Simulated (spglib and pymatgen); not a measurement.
**TbMn2O5 in Pbam**

Space group Pbam (No. 55); a = 7.2680 Å, b = 8.4944 Å, c = 5.6849 Å, α = β = γ = 90.00°

```csv
atom,site,symmetry,x,y,z
Tb,4g,..m,0.1375,0.1714,0.0000
Mn,4h,..m,0.4116,0.3495,0.5000
Mn,4f,..2,0.0000,0.5000,0.2545
O,8i,1,0.3953,0.2064,0.2445
O,4h,..m,0.1533,0.4339,0.5000
O,4e,..2,0.0000,0.0000,0.2724
O,4g,..m,0.1627,0.4444,0.0000
```

The cell is strained by -3 % along [100]; perpendicular directions and fractional coordinates are kept.

Question: Give the symmetry of the changed crystal and its independent sites.

Answer: Orthorhombic, point group mmm (order 8, from 8), Pearson symbol oP32. (No energy is implied.) Sites in one of the equivalent settings:

Space group Pbam (No. 55); a = 7.050 Å, b = 8.494 Å, c = 5.685 Å, α = 90.00°, β = 90.00°, γ = 90.00°

```json
[
 {"atom": "Tb", "site": "4g", "symmetry": "..m", "x": "0.1375", "y": "0.1714", "z": "0.0000"},
 {"atom": "Mn", "site": "4h", "symmetry": "..m", "x": "0.4116", "y": "0.3495", "z": "0.5000"},
 {"atom": "Mn", "site": "4f", "symmetry": "..2", "x": "0.0000", "y": "0.5000", "z": "0.2545"},
 {"atom": "O", "site": "8i", "symmetry": "1", "x": "0.3953", "y": "0.2064", "z": "0.2445"},
 {"atom": "O", "site": "4h", "symmetry": "..m", "x": "0.1533", "y": "0.4339", "z": "0.5000"},
 {"atom": "O", "site": "4e", "symmetry": "..2", "x": "0.0000", "y": "0.0000", "z": "0.2724"},
 {"atom": "O", "site": "4g", "symmetry": "..m", "x": "0.1627", "y": "0.4444", "z": "0.0000"}
]
```

Coordinates from mp-18525 of the Materials Project (computed, not measured). Worked out with spglib and pymatgen to 0.01 Å.
